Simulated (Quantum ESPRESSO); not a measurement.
# Quantum ESPRESSO run on Li2Se (Fm-3m, 3 atoms in the cell): self-consistent single point

Computed with PBE, SSSP 1.1.2 efficiency (PBE) pseudopotentials (plane waves; Quantum ESPRESSO 7.5).

This input was run:

```fortran
&CONTROL
    calculation = 'scf'
    prefix = 'scf'
    outdir = './out'
    pseudo_dir = './'
    tprnfor = .true.
    tstress = .true.
/
&SYSTEM
    ibrav = 0
    nat = 3
    ntyp = 2
    ecutwfc = 40
    ecutrho = 320
    occupations = 'smearing'
    smearing = 'fermi-dirac'
    degauss = 0.0036749
/
&ELECTRONS
    conv_thr = 1e-8
/
ATOMIC_SPECIES
Li     6.9400  li_pbe_v1.4.uspp.F.UPF
Se    78.9710  Se_pbe_v1.uspp.F.UPF
ATOMIC_POSITIONS {angstrom}
Li    4.3988925000    4.3988925000    4.3988925000
Li    1.4662975000    1.4662975000    1.4662975000
Se    0.0000000000    0.0000000000    0.0000000000
K_POINTS {automatic}
10 10 10  0 0 0
CELL_PARAMETERS {angstrom}
   0.0000000000     2.9325950000     2.9325950000
   2.9325950000     0.0000000000     2.9325950000
   2.9325950000     2.9325950000     0.0000000000
```

Log, with long lists cut:

```
     Message from routine setup:
     using ibrav=0 with symmetry is DISCOURAGED, use correct ibrav instead
     G-vector sticks info
     --------------------
     sticks:   dense  smooth     PW     G-vecs:    dense   smooth      PW
     Sum        1369     673    211                32935    11575    2085

     bravais-lattice index     =            0
     lattice parameter (alat)  =       7.8373  a.u.
     unit-cell volume          =     340.3948 (a.u.)^3
     number of atoms/cell      =            3
     number of atomic types    =            2
     number of electrons       =        12.00
     number of Kohn-Sham states=           10
     kinetic-energy cutoff     =      40.0000  Ry
     charge density cutoff     =     320.0000  Ry
     scf convergence threshold =      1.0E-08
     mixing beta               =       0.7000
     number of iterations used =            8  plain     mixing
     Exchange-correlation= SLA  PW   PBE  PBE
                           (   1   4   3   4   0   0   0)

     crystal axes: (cart. coord. in units of alat)
               a(1) = (   0.000000   0.707107   0.707107 )
               a(2) = (   0.707107   0.000000   0.707107 )
               a(3) = (   0.707107   0.707107   0.000000 )

     reciprocal axes: (cart. coord. in units 2 pi/alat)
               b(1) = ( -0.707107  0.707107  0.707107 )
               b(2) = (  0.707107 -0.707107  0.707107 )
               b(3) = (  0.707107  0.707107 -0.707107 )

     ./li_pbe_v1.4.uspp.F.UPF
     Pseudo is Ultrasoft, Zval =  3.0
     Using radial grid of  751 points,  5 beta functions with:
     Q(r) pseudized with 10 coefficients,  rinner =    1.150   1.150   1.150

     ./Se_pbe_v1.uspp.F.UPF
     Pseudo is Ultrasoft + core correction, Zval =  6.0
     Using radial grid of  877 points,  6 beta functions with:
     Q(r) pseudized with  8 coefficients,  rinner =    1.300   1.300   1.300
                                                       1.300   1.300

     atomic species   valence    mass     pseudopotential
     Li                3.00     6.94000     Li( 1.00)
     Se                6.00    78.97100     Se( 1.00)

     48 Sym. Ops., with inversion, found

   Cartesian axes

     site n.     atom                  positions (alat units)
         1        Li     tau(   1) = (   1.0606602   1.0606602   1.0606602  )
         2        Li     tau(   2) = (   0.3535534   0.3535534   0.3535534  )
         3        Se     tau(   3) = (   0.0000000   0.0000000   0.0000000  )

     number of k points=    47  Fermi-Dirac smearing, width (Ry)=  0.0037
                       cart. coord. in units 2pi/alat
        k(    1) = (   0.0000000   0.0000000   0.0000000), wk =   0.0020000
        k(    2) = (   0.0707107   0.0707107  -0.0707107), wk =   0.0160000
        k(    3) = (   0.1414214   0.1414214  -0.1414214), wk =   0.0160000
   [... 44 lines left out ...]

     Dense  grid:    32935 G-vectors     FFT dimensions: (  45,  45,  45)

     Smooth grid:    11575 G-vectors     FFT dimensions: (  32,  32,  32)

     Initial potential from superposition of free atoms

     starting charge      11.0984, renormalised to      12.0000

     Self-consistent Calculation

     iteration #  1     ecut=    40.00 Ry     beta= 0.70
     Davidson diagonalization with overlap
     ethr =  1.00E-02,  avg # of iterations =  3.6

     Threshold (ethr) on eigenvalues was too large:
     Diagonalizing with lowered threshold

     Davidson diagonalization with overlap
     ethr =  6.79E-04,  avg # of iterations =  1.9

     total energy              =     -72.81925069 Ry
     estimated scf accuracy    <       0.07944489 Ry

     iteration #  2     ecut=    40.00 Ry     beta= 0.70
     Davidson diagonalization with overlap
     ethr =  6.62E-04,  avg # of iterations =  1.0

     total energy              =     -72.82204008 Ry
     estimated scf accuracy    <       0.00483250 Ry

     iteration #  3     ecut=    40.00 Ry     beta= 0.70
     Davidson diagonalization with overlap
     ethr =  4.03E-05,  avg # of iterations =  4.0

     total energy              =     -72.82396790 Ry
     estimated scf accuracy    <       0.00009354 Ry

   [... 2 blocks of this kind left out ...]

     iteration #  6     ecut=    40.00 Ry     beta= 0.70
     Davidson diagonalization with overlap
     ethr =  3.21E-08,  avg # of iterations =  4.8

     total energy              =     -72.82408715 Ry
     estimated scf accuracy    <       0.00000004 Ry

     iteration #  7     ecut=    40.00 Ry     beta= 0.70
     Davidson diagonalization with overlap
     ethr =  3.32E-10,  avg # of iterations =  9.2

     End of self-consistent calculation

          k = 0.0000 0.0000 0.0000 (  1459 PWs)   bands (ev):

   -41.7752 -41.7434  -8.7861   2.8014   2.8014   2.8014   6.4852   8.4546
     8.4546   8.4546

          k = 0.0707 0.0707-0.0707 (  1441 PWs)   bands (ev):

   -41.7744 -41.7441  -8.7504   2.3180   2.7331   2.7331   6.8343   8.6207
     8.6207   8.7323

   [... 45 blocks of this kind left out ...]

     the Fermi energy is     4.4067 ev

!    total energy              =     -72.82408744 Ry
     estimated scf accuracy    <          2.3E-09 Ry
     smearing contrib. (-TS)   =      -0.00000000 Ry
     internal energy E=F+TS    =     -72.82408744 Ry

     The total energy is F=E-TS. E is the sum of the following terms:
     one-electron contribution =     -15.91705264 Ry
     hartree contribution      =       9.12158845 Ry
     xc contribution           =     -36.71169982 Ry
     ewald contribution        =     -29.31692344 Ry

     convergence has been achieved in   7 iterations

     Forces acting on atoms (cartesian axes, Ry/au):

     atom    1 type  1   force =     0.00000000    0.00000000    0.00000000
   [... zero for the other atoms too ...]

     Total force =     0.000000     Total SCF correction =     0.000000

          total   stress  (Ry/bohr**3)                   (kbar)     P=       27.91
   0.00018974   0.00000000   0.00000000           27.91        0.00        0.00
   0.00000000   0.00018974   0.00000000            0.00       27.91        0.00
   0.00000000   0.00000000   0.00018974            0.00        0.00       27.91

   JOB DONE.
```

The run converged in 7 iterations.

The starting cell comes from a database of computed structures (which also holds hypothetical and non-ambient phases and stackings), without a prior relaxation at this level. Its lattice was rescaled by a random factor within 2.5 % of one.
